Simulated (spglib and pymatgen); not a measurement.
Space group P6₃/mcm (No. 193); a = 8.4012 Å, b = 8.4012 Å, c = 5.8771 Å, α = 90.00°, β = 90.00°, γ = 120.00°

| atom | site | symmetry | x | y | z |
|---|---|---|---|---|---|
| Zr | 4d | 3.2 | 0.3333 | 0.6667 | 0.0000 |
| Zr | 6g | m2m | 0.2205 | 0.2205 | 0.7500 |
| Sb | 6g | m2m | 0.4042 | 0.4042 | 0.2500 |
| C | 2b | -3.m | 0.0000 | 0.0000 | 0.0000 |

How many optical modes are there at Γ, of which symmetry, and which show in IR and Raman spectra?

Point group 6/mmm, 18 atoms in the primitive cell, 54 modes. Γ = 2A1g + 3A2g + B1g + 2B2g + 3E1g + 5E2g + 4A2u + 4B1u + 2B2u + 6E1u + 4E2u. Acoustic: A2u + E1u. IR active: 3A2u + 5E1u. Raman active: 2A1g + 3E1g + 5E2g. Silent: 3A2g + B1g + 2B2g + 4B1u + 2B2u + 4E2u. (Labels as in phonopy's character tables, standard setting.)

Structure: Materials Project mp-1105738, relaxed with DFT. (spglib and pymatgen; tolerance 0.01 Å.)
